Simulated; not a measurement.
Unnamed-code run on a (111) slab of ZrO2 (cut from a parent of space group no. 225; 9 atoms in the cell): self-consistent single point.

Method of the run: PBE, PAW files (plane waves; the unnamed code).

```
ZrO2
1.0
    3.61717     0.00000     0.00000
    1.80859     3.13256     0.00000
    0.00000     0.00000    21.38348
O Zr
6 3
Direct
  0.33333   0.33333   0.32736
  0.00000   0.00000   0.39641
  0.66667   0.66667   0.46547
  0.33333   0.33333   0.53453
  0.00000   0.00000   0.60359
  0.66667   0.66667   0.67264
  0.66667   0.66667   0.36188
  0.00000   0.00000   0.50000
  0.33333   0.33333   0.63811
```

Reference input (self-consistent single point, DFT, PBE, plane waves, PAW files): basis.ecutwfc = 30.9 Ry; kpoints.mp_grid.grid = 7 7 1; hamiltonian.xc = pbe; hamiltonian.pseudopotentials = {kind: paw} (the program's default PAW files); scf.occupations.method = fermi_dirac; scf.occupations.width = 0.0007 Ry. This run's input differs from it in these lines:

Input for the unnamed code:
```diff
@@ -16,3 +16,3 @@
 basis:
-  ecutwfc: 30.9 Ry
+  ecutwfc: 26.1 Ry
 kpoints:
```

Log, with long lists cut:

```
SCF iter   1: F=—  HF=-15983.861740 eV  |F-HF|=—  |Δ(HF+E_count)|=         —  Δρ=1.35e-1  dr2=4.97e1  ethr=3.10e-3  ⟨swp⟩=8.4  Hψ=1672  notcnv=0
all-band conjugate gradients solve this SCF's bands
preconditioner: auto → Resta (q_TF=auto, 2.229 Å⁻¹)
SCF iter   2: F=—  HF=-15971.603945 eV  |F-HF|=—  |Δ(HF+E_count)|=    1.23e1  Δρ=7.52e-2  dr2=7.43e0  ethr=3.10e-3  ⟨swp⟩=4.0  Hψ=1070  notcnv=0  defer=12
   [... lines left out ...]
SCF iter   8: F=—  HF=-15970.022931 eV  |F-HF|=—  |Δ(HF+E_count)|=   2.12e-4  Δρ=1.80e-4  dr2=6.28e-5  ethr=1.75e-6  ⟨swp⟩=3.0  Hψ=569  notcnv=0  defer=8
SCF iter   9: F=—  HF=-15970.022928 eV  |F-HF|=—  |Δ(HF+E_count)|=   3.23e-6  Δρ=2.31e-4  dr2=1.26e-4  ethr=8.72e-8  ⟨swp⟩=3.4  Hψ=799  notcnv=0  defer=8
SCF iter  10: F=—  HF=-15970.022901 eV  |F-HF|=—  |Δ(HF+E_count)|=   2.73e-5  Δρ=3.20e-5  dr2=2.14e-6  ethr=8.72e-8  ⟨swp⟩=2.0  Hψ=542  notcnv=0  defer=8
SCF iter  11: F=-15970.022900 eV  HF=-15970.022900 eV  |F-HF|=9.29e-8  |Δ(HF+E_count)|=   4.85e-7  Δρ=8.66e-6  dr2=9.54e-8  ethr=1.39e-10  ⟨swp⟩=17.1  Hψ=2293  notcnv=0
SCF 1 converged in 11 iterations: F = -15970.022900 eV  dr2 = 9.54e-8
Free energy (F): -15970.022900 eV
Internal energy: -15970.022900 eV  (E = F + TS)
E sigma→0 (E₀):  -15970.022900 eV
Fermi energy:    2.858047 eV
--- Forces (eV/Å), atoms counted from 1 ---
  atom   1  O     -0.00000000    -0.00000000    -0.54796828
  atom   2  O     -0.00000000     0.00000000     0.30765034
  atom   3  O      0.00000000    -0.00000000    -0.39417424
  atom   4  O     -0.00000000     0.00000000     0.39417424
  atom   5  O      0.00000000    -0.00000000    -0.30765034
  atom   6  O      0.00000000     0.00000000     0.54796828
  atom   7  Zr    -0.00000000     0.00000000     0.85496631
  atom   8  Zr     0.00000000     0.00000000     0.00000000
  atom   9  Zr     0.00000000    -0.00000000    -0.85496631
--- Stress (GPa, compression-positive) ---
       -4.814051      -0.000000      -0.000000
       -0.000000      -4.814051      -0.000000
       -0.000000      -0.000000      -1.178463
  P = ⅓ Tr σ = -3.6022 GPa (-36.022 kbar)
  The stress holds the Pulay correction. Without it, at fixed plane waves, as pw.x and ABINIT print it: P = -5.3568 GPa
```

The run converged in 11 iterations. Against the reference run the free energy goes up by 32.2 meV/atom, the largest force hardly changes (0.856 to 0.855 eV/Å) and the gap on the mesh hardly changes (3.621 to 3.619 eV).

The starting cell has typed, rounded lattice constants, without a prior relaxation at this level. The slab is cut from that crystal, and its faces are unrelaxed. Its lattice was rescaled by up to half a per cent. Spin polarisation is off, though cut faces can carry moments; a gap of a slab can lie between surface states. The cutoff lies below the one recommended for these files.
